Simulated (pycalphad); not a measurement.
CALPHAD calculation (pycalphad, COST 507 light-alloy database (1999)), 1 atm. The database dates from 1999; later assessments differ in places, in temperatures and in the compounds included. Kinetics are ignored, which matters at the lower temperatures.

How does the equilibrium phase assembly of Fe-0.61Mn (at.%) change on cooling from 2050 K to 500 K?


| T (K) | phases above | phases below |
|---|---|---|
| 1807.9 | LIQUID | BCC_A2 + LIQUID |
| 1806.9 | BCC_A2 + LIQUID | BCC_A2 |
| 1680.6 | BCC_A2 | BCC_A2 + FCC_A1 |
| 1679.8 | BCC_A2 + FCC_A1 | FCC_A1 |
| 1157.7 | FCC_A1 | BCC_A2 + FCC_A1 |
| 1137.6 | BCC_A2 + FCC_A1 | BCC_A2 |
Changes were sought between steps of 50 K, so a narrower field can be missed.

FCC_A1 is fcc; BCC_A2 is bcc.
